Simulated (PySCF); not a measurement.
Gas-phase reaction: 3 GeH2Cl2 + 2 O3 + 3 HCl = 3 GeHCl3 + 3 H2O2

Method: PySCF energies plus ideal-gas RRHO corrections (1 bar). S°(298 K) at PBE0/def2-TZVP differs from the NASA 1993 table for H2O2 (-8 J/mol/K); whether the harmonic model or the table's entry is off was not settled. † marks an energy on the PBE0/def2-TZVP geometry and frequencies. MP2 and CCSD(T) freeze the core. All species are closed-shell singlets. Ge: all electrons, no relativistic terms. No R ln 2 is added for the mirror-image form of H2O2. MP2 isn't extrapolated to the basis-set limit; its ΔH°(298 K) is -774.8 kJ in def2-SVP and -829.8 kJ in def2-TZVPP. CCSD(T) isn't extrapolated to the basis-set limit; its ΔH°(298 K) is -812.1 kJ in def2-SVP and -863.8 kJ in def2-TZVPP. The harmonic model lacks anharmonicity and excited electronic states, which grow with temperature; levels with a mode under 35 cm⁻¹ are left out. Strong static correlation: O3. Internal rotation in H2O2 is treated as a harmonic vibration of one conformer, which makes the entropy rough. Warning, large T1 diagnostic: O3 (CCSD(T)/def2-TZVPP†).

ΔH° and ΔS° at 298 K: BLYP/def2-TZVP† -723 kJ, -269 J/K; CCSD(T)/def2-TZVPP† -864 kJ, -269 J/K; MP2/def2-SVP† -775 kJ, -269 J/K; PBE/def2-TZVP† -745 kJ, -269 J/K.

With the heat capacities included, give log10 K (1 bar) at 500, 600, 800, 1600, 2500 K from BLYP/def2-TZVP†, CCSD(T)/def2-TZVPP†, MP2/def2-SVP†, PBE/def2-TZVP†.


```json
[
 {"T (K)": "500", "BLYP/def2-TZVP†": "61.6", "CCSD(T)/def2-TZVPP†": "76.2", "MP2/def2-SVP†": "66.9", "PBE/def2-TZVP†": "63.8"},
 {"T (K)": "600", "BLYP/def2-TZVP†": "49.0", "CCSD(T)/def2-TZVPP†": "61.2", "MP2/def2-SVP†": "53.5", "PBE/def2-TZVP†": "50.9"},
 {"T (K)": "800", "BLYP/def2-TZVP†": "33.3", "CCSD(T)/def2-TZVPP†": "42.5", "MP2/def2-SVP†": "36.7", "PBE/def2-TZVP†": "34.7"},
 {"T (K)": "1600", "BLYP/def2-TZVP†": "9.8", "CCSD(T)/def2-TZVPP†": "14.4", "MP2/def2-SVP†": "11.5", "PBE/def2-TZVP†": "10.5"},
 {"T (K)": "2500", "BLYP/def2-TZVP†": "1.4", "CCSD(T)/def2-TZVPP†": "4.4", "MP2/def2-SVP†": "2.5", "PBE/def2-TZVP†": "1.9"}
]
```
